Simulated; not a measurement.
# AgH3Pb (model cell, started as cubic perovskite with Pb in the octahedra): following an unstable mode

Wanted: the energy along a soft mode of AgH3Pb (model cell, started as cubic perovskite with Pb in the octahedra) and the structure at the end.

Program: an electronic-structure code. Level of theory: DFT PBEsol, scalar-relativistic, plane waves, PAW; PAW set soft_1. Results are calculated unless marked as measured.

The structure was built from a prototype and need not be the compound's stable phase.

## Step 1: The starting structure

It takes space group Pm-3m (No. 221, cubic). Conventional cell: a = 4.137 Å, b = 4.137 Å, c = 4.137 Å, α = 90.00°, β = 90.00°, γ = 90.00°. Nearest to Ag lie 12 H at 2.93 Å. Pb has 6 H at 2.07 Å nearest. Nearest to H lie 2 Pb at 2.07 Å. Farther neighbours are not listed.

## Step 2: The dispersion

The cell comes from relaxations at this level that are not shown. Stability and thermal properties need the whole zone. Linear response on a 4×4×4 q mesh gives force constants as far as a supercell of that size would.

The input, input.yaml:

```yaml
crystal:
  lattice:
    - [4.1369146806, 0.0, 0.0]
    - [0.0, 4.1369146806, 0.0]
    - [0.0, 0.0, 4.1369146806]
  atoms:
    - { symbol: Ag, position: [0.0, 0.0, 0.0] }
    - { symbol: Pb, position: [0.5, 0.5, 0.5] }
    - { symbol: H, position: [0.5, 0.5, 0.0] }
    - { symbol: H, position: [0.5, 0.0, 0.5] }
    - { symbol: H, position: [0.0, 0.5, 0.5] }
kpoints:
  mp_grid: { grid: [8, 8, 8] }
hamiltonian:
  xc: pbesol
  pseudopotentials: { kind: paw, paw: { folder: soft_1 }, xc_functional: pbe }
scf:
  occupations: { method: methfessel_paxton, width: 0.2 }
output:
  eigenvalues: true
phonons:
  method: dfpt
  qmesh: [4, 4, 4]
  temperatures: { t_max: 1000, t_step: 50 }
  qpath:
    path:
      - [[0.0, 0.0, 0.0], [0.0, 0.5, 0.0], [0.5, 0.5, 0.0], [0.0, 0.0, 0.0], [0.5, 0.5, 0.5], [0.0, 0.5, 0.0]]
      - [[0.5, 0.5, 0.5], [0.5, 0.5, 0.0]]
    npoints: 10
```

The run is started by

```bash
> dft run input.yaml --threads 4 --pin off --max-ram 16384MiB --backend cpu --events-out ev --progress --plain --runs-dir out
```

Numbers of over 12 decimals in the logs are rounded to 6 here.

What it wrote:

```text
Engine: dft, aarch64-unknown-linux-gnu
Pseudopotentials: kind: paw
Pseudopotential: Ag, paw, valence charge 19, recommended cutoff 420 eV (normal), soft_1/Ag.paw
Pseudopotential: Pb, paw, valence charge 14, recommended cutoff 420 eV (normal), soft_1/Pb.paw
Pseudopotential: H, paw, valence charge 1, recommended cutoff 420 eV (normal), soft_1/H.paw
Functional definition: PBEsol
  exchange = pbesol_x
  correlation = pbesol_c
Crystal: 5 atoms, lattice volume = 70.799 Å³
Basis set: ecut = 420 eV, 1357 PW (Γ), exchange–correlation on 60×60×60 points (8 copies of the dense FFT grid, shifted against one another)
Bands: 23, of which v1, the nominal top of the filled ones, is band 18 counted from 1 (17 counted from 0)
Symmetry: 48 space group operations
k-points: 35 of 512
Non-local potential: Ag, projectors of the file, l = 0: 3, l = 1: 2, l = 2: 2, l = 3: 1
Non-local potential: Pb, projectors of the file, l = 0: 2, l = 1: 2, l = 2: 2, l = 3: 1
Non-local potential: H, projectors of the file, l = 0: 2, l = 1: 1
PAW form: soft (Blöchl's): semilocal exchange-correlation on the pseudo side does not see the compensation charge
PAW frozen core: Ag, regenerated for the run's functional, and the local potential with it (the file was generated under x = pbe(κ = 0.804, μ = 0.219515), c = pbe(β = 0.066725))
PAW frozen core: Pb, regenerated for the run's functional, and the local potential with it (the file was generated under x = pbe(κ = 0.804, μ = 0.219515), c = pbe(β = 0.066725))
PAW one-centre angular grid: Ag, 590 points (default); XC on 64 Gauss nodes
PAW one-centre angular grid: Pb, 590 points (default); XC on 64 Gauss nodes
PAW one-centre angular grid: H, 110 points (default); XC on 64 Gauss nodes
Initial density: superposition of atomic densities (chi_scale 0.1, normalization cell, long waves kept (reshape's long-wave potential 0.00 eV rms))
Initial wavefunctions: pseudopotential atomic-orbital guess
Functional: x = pbesol(κ = 0.804, μ = 0.123457), c = pbesol(β = 0.046)
SCF iter   1: F=—  HF=-19323.304743 eV  |F-HF|=—  |Δ(HF+E_count)|=         —  Δρ=4.23e-2  dr2=1.47e0  ethr=3.10e-3  ⟨swp⟩=6.1  Hψ=3480  notcnv=0
preconditioner: auto → Kerker (q_TF=auto, 2.437 Å⁻¹)  [metal: Δε(μ)=0.089 eV  Ē_g=12.068 eV  σ=0.200 eV  W_gap=0.37  n_scr=18 (ndim 8)  ℏωp=23.4 eV  f_vac=0.000  D(μ)=1.02/eV (n_scr^D=6)]
SCF iter   2: F=—  HF=-19322.896396 eV  |F-HF|=—  |Δ(HF+E_count)|=   4.08e-1  S|Δr|=    0.00e0  Δρ=2.26e-2  dr2=4.56e-1  ethr=3.10e-3  ⟨swp⟩=2.3  Hψ=1218  notcnv=0  defer=15
SCF iter   3: F=—  HF=-19322.732910 eV  |F-HF|=—  |Δ(HF+E_count)|=   1.63e-1  S|Δr|=    0.00e0  Δρ=4.68e-3  dr2=1.01e-2  ethr=1.27e-3  ⟨swp⟩=2.3  Hψ=1314  notcnv=0  defer=15
SCF iter   4: F=—  HF=-19322.733735 eV  |F-HF|=—  |Δ(HF+E_count)|=   8.25e-4  S|Δr|=    0.00e0  Δρ=1.80e-3  dr2=1.49e-3  ethr=2.81e-5  ⟨swp⟩=2.1  Hψ=1666  notcnv=0  defer=13
SCF iter   5: F=—  HF=-19322.733771 eV  |F-HF|=—  |Δ(HF+E_count)|=   3.62e-5  S|Δr|=    0.00e0  Δρ=4.74e-4  dr2=1.27e-4  ethr=4.14e-6  ⟨swp⟩=2.3  Hψ=1412  notcnv=0  defer=13
SCF iter   6: F=—  HF=-19322.733771 eV  |F-HF|=—  |Δ(HF+E_count)|=   3.88e-7  S|Δr|=    0.00e0  Δρ=1.02e-4  dr2=5.91e-6  ethr=3.53e-7  ⟨swp⟩=2.5  Hψ=1454  notcnv=0  defer=13
SCF iter   7: F=—  HF=-19322.733741 eV  |F-HF|=—  |Δ(HF+E_count)|=   3.04e-5  S|Δr|=    0.00e0  Δρ=1.84e-5  dr2=2.51e-7  ethr=1.64e-8  ⟨swp⟩=2.0  Hψ=1106  notcnv=0  defer=13
SCF iter   8: F=—  HF=-19322.733758 eV  |F-HF|=—  |Δ(HF+E_count)|=   1.67e-5  S|Δr|=    0.00e0  Δρ=6.40e-6  dr2=3.08e-8  ethr=6.97e-10  ⟨swp⟩=2.2  Hψ=1239  notcnv=0  defer=13
SCF iter   9: F=—  HF=-19322.733758 eV  |F-HF|=—  |Δ(HF+E_count)|=   1.29e-8  S|Δr|=    0.00e0  Δρ=1.41e-6  dr2=1.49e-9  ethr=8.56e-11  ⟨swp⟩=2.2  Hψ=1135  notcnv=0  defer=13
SCF iter  10: F=—  HF=-19322.733758 eV  |F-HF|=—  |Δ(HF+E_count)|=   1.52e-9  S|Δr|=    0.00e0  Δρ=4.31e-7  dr2=1.22e-10  ethr=4.13e-12  ⟨swp⟩=2.0  Hψ=1107  notcnv=0  defer=13
SCF iter  11: F=-19322.733758 eV  HF=-19322.733758 eV  |F-HF|=3.64e-12  |Δ(HF+E_count)|=  2.91e-11  S|Δr|=    0.00e0  Δρ=5.99e-8  dr2=1.92e-12  ethr=1.00e-12  ⟨swp⟩=8.3  Hψ=4741  notcnv=0
SCF 1 converged in 11 iterations: F = -19322.733758 eV  dr2 = 1.92e-12
  greatest PAW one-centre occupation: 1.001 electrons in one spin orbital (limit 2), on the Ag atom at site 0 (counted from 0), in its partial waves of l = 0
Initial density: read from a saved state, or passed on in memory by an earlier SCF of this step, an earlier step, the calling program or the single point that the run made first
iter 1 solved again at ethr=4.70e-8 eV; its pass at ethr=3.10e-3 eV (dr2=1.69e-5 eV) is discarded
SCF iter   1: F=—  HF=-19322.733756 eV  |F-HF|=—  |Δ(HF+E_count)|=         —  Δρ=6.68e-7  dr2=3.84e-10  ethr=4.70e-8  ⟨swp⟩=4.3  Hψ=6077  notcnv=0
eigensolver tolerance schedule: the retry pair's looser diagonalisation over-reported the residual by 44064.08 of it (diagonalisation noise at 2.01 of the residual, at the tolerance the schedule requests for it); recorded, not acted on — ethr = c·dr2/N_el stays at c = 1.0e-1
preconditioner: auto → Kerker (q_TF=auto, 2.437 Å⁻¹)  [metal: Δε(μ)=0.007 eV  Ē_g=12.561 eV  σ=0.200 eV  W_gap=0.03  n_scr=18 (ndim 8)  ℏωp=23.4 eV  f_vac=0.000  D(μ)=1.36/eV (n_scr^D=6)]
SCF iter   2: F=—  HF=-19322.733758 eV  |F-HF|=—  |Δ(HF+E_count)|=   1.75e-6  S|Δr|=    0.00e0  Δρ=5.03e-7  dr2=1.85e-10  ethr=1.07e-12  ⟨swp⟩=4.2  Hψ=2140  notcnv=0
SCF iter   3: F=—  HF=-19322.733758 eV  |F-HF|=—  |Δ(HF+E_count)|=  4.37e-11  S|Δr|=    0.00e0  Δρ=2.61e-7  dr2=5.72e-11  ethr=1.00e-12  ⟨swp⟩=1.0  Hψ=805  notcnv=0
SCF iter   4: F=—  HF=-19322.733758 eV  |F-HF|=—  |Δ(HF+E_count)|=    0.00e0  S|Δr|=    0.00e0  Δρ=1.39e-7  dr2=1.85e-11  ethr=1.00e-12  ⟨swp⟩=1.0  Hψ=805  notcnv=0
SCF iter   5: F=-19322.733758 eV  HF=-19322.733758 eV  |F-HF|=1.09e-11  |Δ(HF+E_count)|=  3.64e-12  S|Δr|=    0.00e0  Δρ=7.28e-8  dr2=5.16e-12  ethr=1.00e-12  ⟨swp⟩=4.3  Hψ=2255  notcnv=0
SCF 2 converged in 5 iterations: F = -19322.733758 eV  dr2 = 5.16e-12
phonons: the bands overlap, so this run is a metal and interpolates without the dipole-dipole term. If the crystal is really an insulator or semiconductor, its LO-TO splitting is missing
NSCF: frozen V_eff on 35 k-points
WARN: eigensolver did not converge (k=5): 1 band(s) unlocked after 20 sweeps at ethr=1.27e-12 eV (storage-precision floor; scheduled 1.00e-12 eV) (lowest unlocked band 22, counted from 0; max residual 3.37e-5 eV among the unlocked bands, 3.37e-5 eV over every band; other slots of this pass that fall short are told together in one closing line; warning suppressed until the next SCF loop or pass starts)
NSCF: frozen V_eff on 125 k-points
DFPT response loops at q = (0, 0, 0) (fractional): preconditioner auto → Kerker (q_TF=auto, 2.437 Å⁻¹) (partly filled bands, converged f_vac=0.000); β = 1.00, the filter's whole step (`scf.mixing.beta` (0.50) is not read by the response loops under this deck's `scf.mixing.preconditioner`; to damp them name `kerker` or `kerker_dos`, under which they read `scf.mixing.beta`, and type it under 1.00, their step now; both keys bind the ground state too); Broyden in place of MSR1
NSCF: frozen V_eff on 400 k-points
DFPT response loops at q = (0, 0, 0.25) (fractional): mixed as the last ones told, above
NSCF: frozen V_eff on 250 k-points
DFPT response loops at q = (0, 0, -0.5) (fractional): mixed as the last ones told, above
NSCF: frozen V_eff on 640 k-points
DFPT response loops at q = (0, 0.25, 0.25) (fractional): mixed as the last ones told, above
NSCF: frozen V_eff on 400 k-points
DFPT response loops at q = (0, 0.25, -0.5) (fractional): mixed as the last ones told, above
NSCF: frozen V_eff on 250 k-points
DFPT response loops at q = (0, -0.5, -0.5) (fractional): mixed as the last ones told, above
NSCF: frozen V_eff on 1024 k-points
DFPT response loops at q = (0.25, 0.25, 0.25) (fractional): mixed as the last ones told, above
NSCF: frozen V_eff on 640 k-points
DFPT response loops at q = (0.25, 0.25, -0.5) (fractional): mixed as the last ones told, above
NSCF: frozen V_eff on 400 k-points
DFPT response loops at q = (0.25, -0.5, -0.5) (fractional): mixed as the last ones told, above
NSCF: frozen V_eff on 250 k-points
DFPT response loops at q = (-0.5, -0.5, -0.5) (fractional): mixed as the last ones told, above
SCF converged after 11 iterations
Stability not checked: this state was not tested for a lower state beside it, because cold or Methfessel-Paxton smearing, or corrected tetrahedra, fill the levels in a way that the test cannot read (fill_not_monotonic; see scf.lower_state_search)
Free energy (F): -19322.733758 eV
Harris-Foulkes:  -19322.733758 eV  (|F-HF|=3.64e-12)
Internal energy: -19322.733060 eV  (E = F + TS)
E sigma→0 (E₀):  -19322.733583 eV
Entropy (-TS):   -0.000697 eV (-0.139 meV/atom)
Fermi energy:    8.257249 eV
--- Per-component energies (eV) ---
  E_band       = -456.840965
  E_kinetic    = 800.283922
  E_local      = -4154.255776  (includes V_loc(G=0)·N_el)
  E_nonlocal   = 346.759294
  E_hartree    = 1849.348790
  E_xc         = -384.361363
  E_vxc        = -367.809989  (∫ρ·V_xc dr)
  E_paw        = -14137.434767  (= ΣΔE_a)
  E_vpaw       = -780.513817  (= ΣTr[D̂ρ^β])
  E_aug_tail   = -0.002136  (compensation charges beyond the density's cutoff)
  E_ewald      = -3643.455935
  E_core_change = 0.384910  (= ΣΔE_core)
  E_smearing   = -0.000697  (= −TS)
  E_closure    = -0.000000  (closes the sum)
  Σ components = -19322.733758   (vs F -19322.733758, Δ=0.00e0)
--- Band table (eV; the first three rows and the last of 35) ---
  k-point 0: bands = [... 14 lower, 4.5832, 7.3068, 7.3068, 8.1592, 8.9363, 8.9363, 8.9363, 14.4521, ... 1 higher]
  k-point 1: bands = [... 14 lower, 4.5834, 6.1091, 7.2736, 7.9645, 9.1092, 9.1092, 10.7189, 13.6697, ... 1 higher]
  k-point 2: bands = [... 14 lower, 4.5837, 5.0026, 7.1899, 8.2398, 9.5794, 9.5794, 12.2204, 13.0122, ... 1 higher]
  k-point 34: bands = [... 14 lower, 4.7258, 5.4174, 5.4174, 5.4174, 9.4392, 9.9681, 9.9681, 9.9681, ... 1 higher]
--- Phonons (Γ-DFPT): 4 representative perturbations + reference (Σ response iterations 13) ---
  ASR residual: 2.150e-5 → 0.000e0 eV/Å²; symmetrization residual: 1.947e-6 eV/Å²
  ASR residual per site (eV/Å²): 3.63e-6 2.15e-5 1.59e-5 1.59e-5 1.59e-5
  Γ frequencies (cm⁻¹): -255.29 -255.29 -255.29 -210.18 -210.18 -210.18 0.00 0.00 0.00 45.20 45.20 45.20 905.64 905.64 905.64
--- Phonons (arbitrary-q DFPT): 10 irreducible q on the 4×4×4 mesh ---
  q = [0.0000, 0.0000, 0.0000] (star 1, of the zone-centre solve; hermiticity 1.34e-6, symmetrization 1.31e-11): -255.29 -255.29 -255.29 -210.18 -210.18 -210.18 -0.00 0.00 0.00 45.20 45.20 45.20 905.64 905.64 905.64
  q = [0.0000, 0.0000, 0.2500] (star 6, 9 solved perturbations in 1560 linear systems a pass and spin channel, the states on 200 of 512 k-point pairs; hermiticity 1.09e-6, symmetrization 1.04e-13): -397.29 -281.23 -281.23 -206.26 -206.26 -202.61 -14.89 -14.89 36.57 36.57 38.51 91.53 899.86 899.86 1114.88
  q = [0.0000, 0.0000, -0.5000] (star 3, 9 solved perturbations in 975 linear systems a pass and spin channel, the states on 125 of 512 k-point pairs; hermiticity 4.25e-7, symmetrization 2.51e-12): -522.77 -522.77 -422.85 -273.33 -202.04 -202.04 -35.71 -26.45 -26.45 16.10 16.10 108.92 905.20 905.20 1226.33
  q = [0.0000, 0.2500, 0.2500] (star 12, 9 solved perturbations in 2460 linear systems a pass and spin channel, the states on 320 of 512 k-point pairs; hermiticity 8.16e-7, symmetrization 3.24e-13): -457.62 -312.57 -306.75 -294.49 -245.24 -46.59 -21.95 -4.34 28.62 64.92 84.97 223.97 903.68 1074.03 1166.70
  q = [0.0000, 0.2500, -0.5000] (star 12, 15 solved perturbations on 200 of 512 k-point pairs; hermiticity 3.40e-7, symmetrization 9.24e-14): -504.69 -486.74 -368.25 -268.57 -260.97 -35.83 -26.73 -24.37 -7.30 77.79 101.54 297.87 913.65 1079.95 1240.58
  q = [0.0000, -0.5000, -0.5000] (star 3, 9 solved perturbations in 975 linear systems a pass and spin channel, the states on 125 of 512 k-point pairs; hermiticity 6.91e-7, symmetrization 7.21e-13): -554.26 -549.97 -549.97 -332.16 -332.16 -33.23 -24.58 -24.58 -18.49 107.96 107.96 442.10 938.53 1109.00 1275.24
  q = [0.2500, 0.2500, 0.2500] (star 8, 4 solved perturbations in 1376 linear systems a pass and spin channel, the states on 512 of 512 k-point pairs; hermiticity 4.92e-7, symmetrization 3.81e-12): -452.13 -452.13 -427.84 -141.34 -141.34 -37.43 43.16 43.16 49.34 104.54 104.54 201.39 1050.58 1164.27 1164.27
  q = [0.2500, 0.2500, -0.5000] (star 12, 9 solved perturbations in 2460 linear systems a pass and spin channel, the states on 320 of 512 k-point pairs; hermiticity 5.25e-7, symmetrization 9.64e-13): -508.23 -500.44 -426.98 -72.21 -59.45 -40.59 53.90 71.05 97.00 179.03 185.40 296.84 1023.14 1170.46 1250.26
  q = [0.2500, -0.5000, -0.5000] (star 6, 9 solved perturbations in 1560 linear systems a pass and spin channel, the states on 200 of 512 k-point pairs; hermiticity 6.13e-7, symmetrization 1.24e-12): -562.33 -520.82 -520.82 -58.23 -58.23 -42.96 67.13 96.17 96.17 282.84 282.84 399.97 1023.53 1214.71 1251.09
  q = [-0.5000, -0.5000, -0.5000] (star 1, 4 solved perturbations in 350 linear systems a pass and spin channel, the states on 125 of 512 k-point pairs; hermiticity 9.42e-8, symmetrization 3.28e-12): -578.89 -578.89 -578.89 -57.77 -57.77 -57.77 102.30 102.30 102.30 377.87 377.87 377.87 1032.52 1265.77 1265.77
  sum rule: each row above includes the acoustic sum rule's correction from the zone centre's row sums; it moved no ω² by more than (2.07 cm⁻¹)²
  mesh force constants: q→R imaginary residual 9.54e-19; ASR residual 2.150e-5 → 0.000e0 eV/Å²; symmetrization residual 6.217e-15 eV/Å²
  interpolated dispersion: 62 rows × 15 modes
  density of states and harmonic sums: on the 16×16×16 q-mesh, interpolated from the force constants of a 4×4×4 supercell (no non-analytic term)
  largest difference from the sums on the solved wave vectors: F 1.51e-1 eV, S 1.79e-4 and C_V 4.52e-5 eV/K
  zero-point energy: 0.237116 eV/cell   skipped modes (ω ≤ 0): 1185, of them read as no rigid motion or as one in doubt: 1182 (7.129e0 modes/cell left out, lowest -578.89 cm⁻¹)   left out of the sums: 4.75e-1 of the cell's modes: C_V's classical limit lies that fraction below 3 k_B per atom; for a crystal, a wire or a layer, F and S can be off by more, and a phonons.interpolated_qmesh denser along its periods is the remedy for the sampling
```

Elapsed: 11 min, on 4 threads of Arm Neoverse V1, shared host; peak memory 1.9 GiB; 45 min of CPU time.

This step gave:

* volume per atom: 14.16 Å³
* gap on the k-mesh: 0 eV
* sum-rule residual before enforcement: 2.15e-5 eV/Å²
* lowest frequency on the path: -578.9 cm⁻¹
* point group: m-3m
* highest frequency on the path or at a solved wavevector: 1275 cm⁻¹
* highest optical mode at the zone centre (no LO-TO term): 905.6 cm⁻¹
* lowest optical zone-centre mode: -255.3 cm⁻¹
* lowest mode on the q mesh (acoustic modes at Γ apart): -578.9 cm⁻¹

Frequencies (cm⁻¹) solved at each irreducible wavevector; negative means imaginary. Frequencies by wavevector, by row:

```
q in reciprocal lattice units  star  mode 1  mode 2  mode 3  mode 4  mode 13  mode 14  mode 15
                        0 0 0     1  -255.3  -255.3  -255.3  -210.2    905.6    905.6    905.6
                     0 0 0.25     6  -397.3  -281.2  -281.2  -206.3    899.9    899.9     1115
                     0 0 -0.5     3  -522.8  -522.8  -422.9  -273.3    905.2    905.2     1226
                  0 0.25 0.25    12  -457.6  -312.6  -306.8  -294.5    903.7     1074     1167
                  0 0.25 -0.5    12  -504.7  -486.7  -368.2  -268.6    913.6     1080     1241
                  0 -0.5 -0.5     3  -554.3    -550    -550  -332.2    938.5     1109     1275
               0.25 0.25 0.25     8  -452.1  -452.1  -427.8  -141.3     1051     1164     1164
               0.25 0.25 -0.5    12  -508.2  -500.4    -427   -72.2     1023     1170     1250
               0.25 -0.5 -0.5     6  -562.3  -520.8  -520.8   -58.2     1024     1215     1251
               -0.5 -0.5 -0.5     1  -578.9  -578.9  -578.9   -57.8     1032     1266     1266
```

Interpolated from a 4×4×4 q mesh. The phonon branches at the labelled points (cm⁻¹):

```
    point  branch 1  branch 2  branch 3  branch 4  branch 12  branch 13  branch 14  branch 15
        Γ      -255      -255      -255      -210         45        906        906        906
  halfway      -397      -281      -281      -206         92        900        900       1115
        X      -523      -523      -423      -273        109        905        905       1226
  halfway      -505      -487      -368      -269        298        914       1080       1241
        M      -554      -550      -550      -332        442        938       1109       1275
  halfway      -458      -313      -307      -294        224        904       1074       1167
        Γ      -255      -255      -255      -210         45        906        906        906
  halfway      -452      -452      -428      -141        201       1051       1164       1164
        R      -579      -579      -579       -58        378       1032       1266       1266
  halfway      -508      -500      -427       -72        297       1023       1170       1250
        X      -523      -523      -423      -273        109        905        905       1226
jump to R      -579      -579      -579       -58        378       1032       1266       1266
  halfway      -562      -521      -521       -58        400       1024       1215       1251
        M      -554      -550      -550      -332        442        938       1109       1275
```

Symmetry leaves 10 wavevectors to solve. The lowest mode among them, the acoustic zeros apart, lies at q = (-0.5, -0.5, -0.5) and is imaginary, 578.9i cm⁻¹, so the energy falls along it.

[end of part 1 of 3]

[Logs are printed without paths, hosts, clocks, repeated set-up lines and the standing remarks that a program may print on its own settings, such as how far it seeks lower states.]

[Hosts, paths, dates, database ids (printed as entryN), source tags and the programs' standing remarks are cut or masked in the printed files.]
